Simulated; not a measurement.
DFT, PBE, plane waves, the program's default PAW files: GaHCl2, atoms displaced (from the phase in space group 15, mp-1190111) (H4Cl8Ga4), 16 atoms. Basis and mesh were picked for this test and aren't claimed converged.

```json
{
  "cell": "6.79, 6.79, 10.03 Å; 90.9, 90.9, 124.3°",
  "distance_to_the_nearest_atom": "1.49 to 2.34 Å",
  "task": "single point",
  "k mesh": "4×4×2",
  "hamiltonian.xc": "pbe",
  "kind_of_files": "paw",
  "scf.occupations.method": "fermi_dirac",
  "scf.occupations.width": "0.05 eV",
  "output.forces": "true",
  "binding of workers (--pin)": "off",
  "k-point pools (--kpoint-pools)": "1",
  "memory maximum (--max-ram)": "8GiB",
  "accuracy": "medium (default)",
  "basis.precision": "auto (default)",
  "basis.xc_grid": "2 (default)",
  "scf.eigensolver.kind": "auto (default)",
  "scf.mixing.algorithm": "auto (default)",
  "scf.mixing.preconditioner": "auto (default)",
  "scf.convergence.dr2_threshold": "3.82442e-07 (default)",
  "scf.lower_state_search": "light (default)",
  "k-points after symmetry": "20",
  "bands_at_the_start": "72",
  "electrons": "112",
  "plane waves at Γ": "7501",
  "cutoff (eV)": "420",
  "FFT grid": "48×48×72",
  "symmetry_operations": "1"
}
```

One run each. The counts of a restarted run leave out the earlier run.

All on 4 threads. Base settings, kept where nothing else is said: earlier_run = none (default) (scf.initial_density.chi_scale, scf.initial_density.normalization, checkpoint.read, checkpoint.density_extrapolation, kpoints.initial_grid not set). The settings tried:
- checkpoint.read = first.ck, earlier_run = first_atom_moved_ang=0.3 orbitals_saved=false
- checkpoint.read = first.ck, earlier_run = first_atom_moved_ang=0 orbitals_saved=false hamiltonian.xc=lda
- the base settings
- checkpoint.read = first.ck, earlier_run = first_atom_moved_ang=0.03 orbitals_saved=false
- checkpoint.read = first.ck, earlier_run = first_atom_moved_ang=0 orbitals_saved=false scf.convergence.dr2_threshold=0.001
- checkpoint.read = first.ck, earlier_run = first_atom_moved_ang=0.1 orbitals_saved=false, checkpoint.density_extrapolation = follow_atoms
- checkpoint.read = first.ck, earlier_run = first_atom_moved_ang=0.1 orbitals_saved=false, checkpoint.density_extrapolation = none
- scf.initial_density.chi_scale = 0, scf.initial_density.normalization = cell
- scf.initial_density.chi_scale = 0.1
- checkpoint.read = first.ck, earlier_run = first_atom_moved_ang=0 orbitals_saved=false kpoints.mp_grid.grid=2×2×1
- checkpoint.read = first.ck, earlier_run = first_atom_moved_ang=0 orbitals_saved=true scf.convergence.dr2_threshold=0.001
- checkpoint.read = first.ck, earlier_run = first_atom_moved_ang=0.03 orbitals_saved=true, checkpoint.density_extrapolation = none
- kpoints.initial_grid = auto
- checkpoint.read = first.ck, earlier_run = first_atom_moved_ang=0.1 orbitals_saved=false

Question: Predict which of these converge in the fewest SCF iterations (all cycles of the run, searches included).

Answer: Fewest SCF iterations (all cycles of the run, searches included), with those close behind: checkpoint.read = first.ck, earlier_run = first_atom_moved_ang=0 orbitals_saved=false scf.convergence.dr2_threshold=0.001 (3); checkpoint.read = first.ck, earlier_run = first_atom_moved_ang=0 orbitals_saved=true scf.convergence.dr2_threshold=0.001 (3); checkpoint.read = first.ck, earlier_run = first_atom_moved_ang=0 orbitals_saved=false kpoints.mp_grid.grid=2×2×1 (5); the base settings (6); checkpoint.read = first.ck, earlier_run = first_atom_moved_ang=0.03 orbitals_saved=false (6). Most among those that reach the base run's result: kpoints.initial_grid = auto (12); scf.initial_density.chi_scale = 0.1 (10); scf.initial_density.chi_scale = 0, scf.initial_density.normalization = cell (9). All converged.

```csv
setting,"SCF iterations (all cycles of the run, searches included)",applications of H to a band,end
"checkpoint.read = first.ck, earlier_run = first_atom_moved_ang=0 orbitals_saved=false scf.convergence.dr2_threshold=0.001",3,16821,converged
"checkpoint.read = first.ck, earlier_run = first_atom_moved_ang=0 orbitals_saved=true scf.convergence.dr2_threshold=0.001",3,10928,converged
"checkpoint.read = first.ck, earlier_run = first_atom_moved_ang=0 orbitals_saved=false kpoints.mp_grid.grid=2×2×1",5,22095,converged
the base settings,6,21276,converged
"checkpoint.read = first.ck, earlier_run = first_atom_moved_ang=0.03 orbitals_saved=false",6,22714,converged
"checkpoint.read = first.ck, earlier_run = first_atom_moved_ang=0.1 orbitals_saved=false",7,25578,converged
"checkpoint.read = first.ck, earlier_run = first_atom_moved_ang=0.03 orbitals_saved=true, checkpoint.density_extrapolation = none",7,20853,converged
"checkpoint.read = first.ck, earlier_run = first_atom_moved_ang=0.1 orbitals_saved=false, checkpoint.density_extrapolation = follow_atoms",7,25578,converged
"checkpoint.read = first.ck, earlier_run = first_atom_moved_ang=0.3 orbitals_saved=false",8,26385,converged
"checkpoint.read = first.ck, earlier_run = first_atom_moved_ang=0.1 orbitals_saved=false, checkpoint.density_extrapolation = none",8,25946,converged
"checkpoint.read = first.ck, earlier_run = first_atom_moved_ang=0 orbitals_saved=false hamiltonian.xc=lda",8,26357,converged
"scf.initial_density.chi_scale = 0, scf.initial_density.normalization = cell",9,26854,converged
scf.initial_density.chi_scale = 0.1,10,31297,converged
kpoints.initial_grid = auto,12,28368,converged
```

Keys are those of the program.
